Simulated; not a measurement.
# W2NO2 MXene monolayer in a perpendicular field

Wanted: the out-of-plane response of the W2NO2 MXene monolayer. A positive field points along +c.

Main program and level: unnamed code; plane-wave DFT, PBE-D3(BJ), built-in PAW (set soft_1); PAW set soft_1.

Report form: the programs' logs are mostly left out.

**1. The structure**

The cell holds 5 atoms: 2 O, 2 W and 1 N. Cell: a = 3.054 Å, b = 3.054 Å, c = 40.557 Å, α = 90.0°, β = 90.0°, γ = 120.0°. Vacuum lies along c.

As a file:

```cif
data_structure
_symmetry_space_group_name_H-M 'P 1'
_symmetry_Int_Tables_number 1
_cell_length_a 3.0539
_cell_length_b 3.0539
_cell_length_c 40.5570
_cell_angle_alpha 90.000
_cell_angle_beta 90.000
_cell_angle_gamma 120.000
_cell_volume 327.57
loop_
_atom_site_label
_atom_site_type_symbol
_atom_site_fract_x
_atom_site_fract_y
_atom_site_fract_z
_atom_site_occupancy
O1 O 0.33333 0.66667 0.44135 1
W2 W 0.66667 0.33333 0.47029 1
N3 N 0.00000 0.00000 0.50000 1
W4 W 0.33333 0.66667 0.52971 1
O5 O 0.66667 0.33333 0.55865 1
```

**2. Relaxation**

The starting cell is a guess, so the in-plane lattice and the atoms are relaxed first, with the slab cut off from its images along the normal.

Contents of input.yaml:

```yaml
crystal:
  lattice:
    - [3.053908, 0.0, 0.0]
    - [-1.526954, 2.6447619088, 0.0]
    - [0.0, 0.0, 40.5570130463]
  atoms:
    - { symbol: O, position: [0.3333333333, 0.6666666667, 0.4413540016] }
    - { symbol: W, position: [0.6666666667, 0.3333333333, 0.4702889675], spin: 1.0 }
    - { symbol: "N", position: [0.0, 0.0, 0.5] }
    - { symbol: W, position: [0.3333333333, 0.6666666667, 0.5297110325], spin: 1.0 }
    - { symbol: O, position: [0.6666666667, 0.3333333333, 0.5586459984] }
  periodic: [true, true, false]
magnetization:
  spin_polarized: true
kpoints:
  mp_grid: { grid: [12, 12, 1] }
hamiltonian:
  xc: pbe
  dispersion: d3bj
  pseudopotentials: { kind: paw, paw: { folder: soft_1 } }
scf:
  occupations: { method: fermi_dirac, width: 0.05 }
  convergence: { dr2_threshold: 1.0e-09 }
relax:
  f_tol: 0.004
  max_steps: 90
  cell: {}
output:
  write_potential: true
  write_density: true
  volumetric_format: npy
```

Command:

```sh
> dft run input.yaml --threads 2 --pin off --max-ram 3072MiB --backend cpu --events-out ev --progress --plain --runs-dir out
```

It took 2.5 min on 2 threads of Arm Neoverse V2, shared host; peak memory 0.79 GiB; 4.8 min of CPU time.

Step by step:

```csv
step,energy less that of the first step (eV),largest force component (eV/Å),volume (Å³)
1,0.0000,1.0405,327.57
2,-0.1531,1.1429,328.53
3,-0.3443,1.5383,333.28
4,-0.4740,1.3030,336.01
5,-0.6010,1.3306,353.25
6,-0.6429,0.0863,353.34
7,-0.6438,0.0315,352.69
8,-0.6439,0.0002,352.71
9*,-0.6607,0.0016,352.71
10,-0.6606,0.0004,353.36
11*,-0.6610,0.0004,353.36
```

Relaxation steps marked * repeat the geometry before them on a plane-wave basis chosen anew for their cell, so energy and pressure can jump there.

The run keeps the 12 symmetry operations that it works with, so distortions that break them were not tested.

```csv
cell as run,before,after,change
a (Å),3.054,3.172,+3.9 %
b (Å),3.054,3.172,+3.9 %
```

The atoms that moved most (Å, along periodic axes as changes of fractional coordinates times the final cell, across vacuum about the mean position):

```csv
atom,dx,dy,dz,length
O1,0.000,0.000,0.298,0.298
O5,0.000,0.000,-0.298,0.298
W2,0.000,0.000,0.169,0.169
W4,0.000,0.000,-0.169,0.169
```

The relaxed structure:

```xyz
5
Lattice="3.1718 0.0000 0.0000 -1.5859 2.7469 0.0000 0.0000 0.0000 40.5570" Properties=species:S:1:pos:R:3
O     0.0000    1.8313   18.1975
W     1.5859    0.9156   19.2430
N     0.0000    0.0000   20.2785
W     0.0000    1.8313   21.3141
O     1.5859    0.9156   22.3595
```

Numbers from this step:

```yaml
energy_at_zero_smearing: -22291.3957 eV
```

The lattice constant a goes from 3.054 to 3.172 Å.

**3. Atoms held, field 0**

A sawtooth potential applies the field, turning back in the middle of the vacuum. With the dipole correction the typed value is the field outside the slab. The induced dipole is small, so the SCF threshold is tight.

The cell differs from the one that the last finished run ended in (c 40.557 → 22.162 Å).

Contents of input.yaml:

```yaml
crystal:
  lattice:
    - [3.1718214218, 0.0, 0.0]
    - [-1.5859107109, 2.7468779276, 0.0]
    - [0.0, 0.0, 22.1620094998]
  atoms:
    - { symbol: O, position: [0.3333333333, 0.6666666667, 0.4061003584] }
    - { symbol: W, position: [0.6666666667, 0.3333333333, 0.4532737387] }
    - { symbol: "N", position: [0.0, 0.0, 0.5] }
    - { symbol: W, position: [0.3333333333, 0.6666666667, 0.5467262613] }
    - { symbol: O, position: [0.6666666667, 0.3333333333, 0.5938996416] }
kpoints:
  mp_grid: { grid: [18, 18, 1] }
  band_path:
    path: [[0, 0, 0], [0.5, 0, 0], [0.33333333, 0.33333333, 0], [0, 0, 0]]
    npoints: 16
hamiltonian:
  xc: pbe
  dispersion: d3bj
  pseudopotentials: { kind: paw, paw: { folder: soft_1 } }
scf:
  occupations: { method: fermi_dirac, width: 0.02585 }
  convergence: { dr2_threshold: 1.0e-10 }
efield:
  axis: 3
  dipole_correction: true
  ramp_position: 0.97
  ramp_width: 0.06
  amplitude: 0
output:
  dos: { projected: true, e_range: [-6, 5] }
  write_potential: true
  write_density: true
  volumetric_format: npy
  elf: true
```

The job ended after 19 s (2 threads; peak memory 0.52 GiB).

Numbers from this step:

```
energy at zero smearing   : -22291.3988 eV
work function, upper face : 5.514 eV
dipole along the normal   : 5.09e-6 e·Å
```

Running mean over a fixed 2.5 Å (it still follows the layers) of the planar mean; the ramp of the sawtooth is left out. Table of electron's electrostatic potential energy less the Fermi level by z:

| z (Å) | electron's electrostatic potential energy less the Fermi level (eV) |
| --- | --- |
| 2.95 | 5.51 |
| 3.40 | 5.51 |
| 3.84 | 5.51 |
| 4.28 | 5.51 |
| 4.73 | 5.51 |
| 5.17 | 5.51 |
| 5.61 | 5.51 |
| 6.06 | 5.51 |
| 6.50 | 5.48 |
| 6.94 | 5.36 |
| 7.39 | 4.66 |
| 7.83 | 2.67 |
| 8.27 | -0.367 |
| 8.72 | -4.03 |
| 9.16 | -7.82 |
| 9.60 | -11.1 |
| 10.05 | -13.2 |
| 10.49 | -14.4 |
| 10.93 | -14.9 |
| 11.23 | -14.9 |
| 11.67 | -14.4 |
| 12.12 | -13.2 |
| 12.56 | -11.1 |
| 13.00 | -7.82 |
| 13.45 | -4.03 |
| 13.89 | -0.367 |
| 14.33 | 2.67 |
| 14.77 | 4.66 |
| 15.22 | 5.36 |
| 15.66 | 5.48 |
| 16.10 | 5.51 |
| 16.55 | 5.51 |
| 16.99 | 5.51 |
| 17.43 | 5.51 |
| 17.88 | 5.51 |
| 18.32 | 5.51 |
| 18.76 | 5.51 |
| 19.21 | 5.51 |

The density of states has structure finer than the step of the table below, so its rows give means over 0.2 eV, whole bins alone (the curve runs from -6 to 1.99 eV). Peaks (eV: height): -5.48: 8.86, -5.09: 9.06, -4.98: 11.9, -3.77: 9.48, -2.25: 14.0, 1.42: 10.5, 1.47: 12.1.

The density of states by energy, zero at the Fermi level; means over each step:

energy (eV), density of states (states/eV a cell) and a bar:
```
     -5.8        3.5 ##############
     -5.6        2.1 ########
     -5.4        5.5 ######################
     -5.2        4.6 ##################
     -5.0        7.6 ##############################
     -4.8        4.0 ################
     -4.6        3.0 ############
     -4.4        2.7 ##########
     -4.2        1.9 #######
     -4.0        2.4 ##########
     -3.8        5.0 ####################
     -3.6        0.9 ###
     -3.4        1.1 #####
     -3.2        0.0 
     -3.0        0.0 
     -2.8        0.0 
     -2.6        0.2 #
     -2.4        2.5 ##########
     -2.2        4.5 ##################
     -2.0        1.6 ######
     -1.8        1.3 #####
     -1.6        1.1 ####
     -1.4        1.1 ####
     -1.2        1.2 #####
     -1.0        2.2 #########
     -0.8        1.9 #######
     -0.6        2.1 ########
     -0.4        2.0 ########
     -0.2        2.4 #########
      0.0        2.6 ##########
      0.2        3.2 #############
      0.4        0.0 
      0.6        0.0 
      0.8        0.0 
      1.0        0.0 
      1.2        1.0 ####
      1.4        6.8 ###########################
      1.6        7.0 ############################
      1.8        6.4 #########################
```

Projected DOS per atom over height of the atomic layer and energy from the Fermi level. Layers: O W N W O from below.

Values in states/eV, 22 rows by 5 columns, each cell a mean:
```
0.26 2.72 0.39 2.72 0.26
0.24 2.87 0.36 2.87 0.24
0.00 0.22 0.01 0.22 0.00
0.00 0.00 0.00 0.00 0.00
0.02 0.24 0.06 0.24 0.02
0.12 1.30 0.30 1.30 0.12
0.11 0.88 0.14 0.88 0.11
0.17 0.81 0.15 0.81 0.17
0.25 0.55 0.13 0.55 0.25
0.16 0.35 0.07 0.35 0.16
0.20 0.41 0.07 0.41 0.20
0.53 1.06 0.12 1.06 0.53
0.15 0.26 0.02 0.26 0.15
0.00 0.00 0.00 0.00 0.00
0.16 0.02 0.12 0.02 0.16
0.68 0.08 0.41 0.08 0.68
1.08 0.14 0.49 0.14 1.08
0.84 0.26 0.31 0.26 0.84
1.25 0.33 0.47 0.33 1.25
2.36 0.57 0.40 0.57 2.36
1.46 0.51 0.09 0.51 1.46
1.08 0.52 0.14 0.52 1.08
```
Columns: height of the atomic layer (Å) from 9 to 13.2; rows upwards: energy from the Fermi level (eV) from -5.96 to 1.96.

Electronic bands along the path, in eV, zero at the Fermi level:

| point | band 20 | band 21 | band 22 | band 23 | band 24 | band 25 | band 26 | band 27 |
| --- | --- | --- | --- | --- | --- | --- | --- | --- |
| Γ | -3.62 | -2.78 | -2.78 | -0.75 | 1.11 | 1.11 | 1.28 | 2.76 |
| halfway | -3.89 | -2.30 | -1.12 | -0.20 | 1.39 | 1.91 | 1.95 | 2.77 |
| M | -3.76 | -2.41 | -0.10 | 0.11 | 1.30 | 1.64 | 1.73 | 3.76 |
| halfway | -3.97 | -1.85 | -0.39 | -0.34 | 1.51 | 1.92 | 1.99 | 3.67 |
| K | -4.73 | -1.02 | -1.02 | -0.87 | 1.86 | 1.86 | 2.52 | 4.20 |
| halfway | -3.89 | -2.12 | -1.26 | 0.13 | 1.61 | 1.69 | 1.90 | 2.73 |
| Γ | -3.62 | -2.78 | -2.78 | -0.75 | 1.11 | 1.11 | 1.28 | 2.76 |

ELF in the ca plane at fractional y = 0.333, with atoms of W and O within 0.2 Å of it. It is the smooth field of the valence electrons, not physical close to the nuclei.

Ten even steps from '0' (0.00) to '9' (0.86), each cell a mean:
```
00000000000000000001213553332126887420000000
00000000000000000000137767432268799741000000
00000000000000000000148337532277489852000000
00000000000000000000126776332258899741000000
00000000000000000012222443332125776410000000
00000000000000000124553113442222221000000000
00000000000000000135664224542342100000000000
00000000000000000024542113442221232100000000
```
Columns run along c (16.0 Å, from fractional 0.07 to 0.79 of the cell), rows up along a (3.2 Å). Atoms in or near the plane, at fractional coordinates: W at (0.45, 0.67), O at (0.59, 0.67).

Electrostatic potential energy in the ca plane at fractional y = 0.333, with atoms of W and O within 0.2 Å of it. With pseudopotentials it is smooth inside the atoms' cores, unlike the true potential.

Values in eV, 5 rows by 16 columns, each cell a mean:
```
  6   6   6   6   6   6  -2 -33 -19  -3 -12  -2   6   6   6   6
  6   6   6   6   6   5  -7 -42 -29  -1 -29 -16   6   6   6   6
  6   6   6   6   6   6  -2 -33 -19  -3 -13  -2   6   6   6   6
  6   6   6   6   6   6   2  -5  -4 -13  -7   4   6   6   6   6
  6   6   6   6   6   6   2  -4  -4 -13  -7   4   6   6   6   6
```
Columns run along c (16.0 Å, from fractional 0.12 to 0.84 of the cell; values clipped at the 3rd and 97th percentile), rows up along a (3.2 Å). Atoms in or near the plane, at fractional coordinates: W at (0.45, 0.67), O at (0.59, 0.67).

Valence density in the ca plane at fractional y = 0.333, with atoms of W and O within 0.2 Å of it. It is the smooth field of the valence electrons, not physical close to the nuclei.

Ten steps, logarithmic in the rise over the least value, from '0' (0.0 e/Å³) to '9' (6.8 e/Å³), each cell a mean:
```
00000000000000001235676543345554200000000000
00000000000000000247998643347886310000000000
00000000000000000248999743358997410000000000
00000000000000001247898643346886310000000000
00000000000000001234665444444553100000000000
00000000000000002344334444554321000000000000
00000000000000002344334455554311000000000000
00000000000000001334444444444321000000000000
```
Columns run along c (16.0 Å, from fractional 0.12 to 0.84 of the cell), rows up along a (3.2 Å). Atoms in or near the plane, at fractional coordinates: W at (0.45, 0.67), O at (0.59, 0.67).

The work function of the upper face is 5.51 eV.

**4. Single point, field 0.1 V/Å**

Edit input.yaml of step 3 so:

```diff
@@ -26,7 +26,6 @@
   dipole_correction: true
-  ramp_position: 0.97
-  ramp_width: 0.06
-  amplitude: 0
+  ramp_position: 0.926
+  ramp_width: 0.148
+  amplitude: 0.1
 output:
-  dos: { projected: true, e_range: [-6, 5] }
   write_potential: true
@@ -34,2 +33 @@
   volumetric_format: npy
-  elf: true
```

Wall time 18 s (2 threads); peak memory 0.49 GiB.

The dipole is 0.0248 e·Å.

**5. Atoms held, field -0.1 V/Å**

Edit input.yaml of step 4 so:

```diff
@@ -28,3 +28,3 @@
   ramp_width: 0.148
-  amplitude: 0.1
+  amplitude: -0.1
 output:
```

The job ended after 18 s (2 threads; peak memory 0.49 GiB).

The dipole is -0.0248 e·Å.

**6. Response, atoms held**

This step: plane-wave DFT, PBE-D3(BJ), built-in PAW (set soft_1); response to a field along the normal, atoms held; PAW set soft_1.

The dipoles give the slope, and the difference of two potentials shows where the field is screened.

This step gave:

```
equivalent conductor thickness p/(ε₀AE) : 5.152 Å
distance between the outer atoms        : 4.162 Å
```

Dipole of the cell against applied field:

```csv
applied field (V/Å),dipole of the cell (e·Å)
-0.1000,-0.0248
0.0000,5.1e-6
0.1000,0.0248
```

Local field over the applied field, running mean. From the potentials at -0.1 and 0.1 V/Å; running mean over 2.5 Å. The local field over applied field by z:

z (Å), local field over applied field and a bar:
```
     4.14      1.000 ##############################
     4.58      1.000 ##############################
     4.88      1.000 ##############################
     5.32      0.999 ##############################
     5.61      0.997 ##############################
     6.06      0.991 ##############################
     6.35      0.982 #############################
     6.80      0.952 #############################
     7.09      0.911 ###########################
     7.54      0.811 ########################
     7.83      0.726 ######################
     8.27      0.576 #################
     8.57      0.472 ##############
     9.01      0.321 #########
     9.46      0.190 #####
     9.75      0.122 ###
    10.19      0.056 #
    10.49      0.033 
    10.93      0.022 
    11.23      0.022 
    11.67      0.033 
    11.97      0.056 #
    12.41      0.122 ###
    12.71      0.190 #####
    13.15      0.321 #########
    13.59      0.472 ##############
    13.89      0.576 #################
    14.33      0.726 ######################
    14.63      0.811 ########################
    15.07      0.911 ###########################
    15.37      0.952 #############################
    15.81      0.982 #############################
    16.10      0.991 ##############################
    16.55      0.997 ##############################
    16.84      0.999 ##############################
    17.29      1.000 ##############################
    17.58      1.000 ##############################
    18.03      1.000 ##############################
```

The induced electron density oscillates, so the rows of the table below give means over windows of 0.5 Å about each position, cut where the curve ends. Its maxima inside the range that stand out by 2 % of the span (Å: e/Å³ per V/Å): 8.42: 0.00355, 9.16: 0.00237, 10.05: 6.2e-4, 10.64: 5.7e-4, 11.82: -3.3e-4, 12.41: -4.5e-5, 13.30: -0.00185. Its minima: 8.86: 0.00185, 9.75: 4.5e-5, 10.34: 3.3e-4, 11.52: -5.7e-4, 12.12: -6.2e-4, 13.00: -0.00237, 13.74: -0.00355.

Electrons, planar mean, per unit field. The induced electron density by z; means over each step:

```
z (Å)  induced electron density (e/Å³ per V/Å)
  4.5                                   5.5e-7
  5.0                                   2.1e-6
  5.5                                   8.0e-6
  6.0                                   3.0e-5
  6.5                                   1.1e-4
  7.0                                   3.6e-4
  7.5                                  0.00109
  8.0                                  0.00258
  8.5                                  0.00310
  9.0                                  0.00211
  9.5                                   8.3e-4
 10.0                                   4.3e-4
 10.5                                   4.5e-4
 11.0                                   1.3e-4
 11.5                                  -4.6e-4
 12.0                                  -4.8e-4
 12.5                                  -3.7e-4
 13.0                                 -0.00198
 13.5                                 -0.00264
 14.0                                 -0.00307
 14.5                                 -0.00150
 15.0                                  -5.2e-4
 15.5                                  -1.6e-4
 16.0                                  -4.6e-5
 16.5                                  -1.2e-5
 17.0                                  -3.3e-6
 17.5                                  -8.5e-7
 18.0                                  -2.8e-7
```

By hand: between -0.1 and 0.1 V/Å the dipole changes by 0.04961 e·Å, a slope of 0.2480 e·Å²/V. A perfect conductor of thickness t has p = ε₀AEt, so t = 180.95 × 0.2480 / 8.713 = 5.15 Å (e/ε₀ = 180.95 V·Å, A in Å²).

The induced dipole is that of a conductor 5.15 Å thick.

**7. Summary of results**

| Property | Result |
| --- | --- |
| gap without field | none |
| work function, upper face | 5.51 eV |
| equivalent conductor thickness, atoms held | 5.15 Å |

The induced dipole equals that of a perfect conductor 5.15 Å thick, while the outer atoms lie 4.16 Å apart. There is no gap over 0.03 eV, with or without the field. The first relaxation ran with spin and lost its moment, and the later runs have none; other magnetic states were not tried. Spin-orbit coupling is left out, which matters for the bands of elements this heavy. The MXene's terminations sit over the metal atoms of its far layer; the site over carbon or nitrogen, which some compounds prefer, was not run.

[Logs are printed without paths, hosts, clocks, repeated set-up lines and the standing remarks that a program may print on its own settings, such as how far it seeks lower states.]

[Hosts, paths, dates, database ids (printed as entryN), source tags and the programs' standing remarks are cut or masked in the printed files.]

[Maps of the electrostatic potential energy from the program leave out the sawtooth potential of an applied field or a dipole correction, so their vacuum need not be flat; planar profiles and work functions include it.]

[The density of states shown here was stored with 400 of the rows of the run's finer table, so its peaks can read low, often by over a quarter, or be missed, and its means over a window can be off by a tenth or more.]
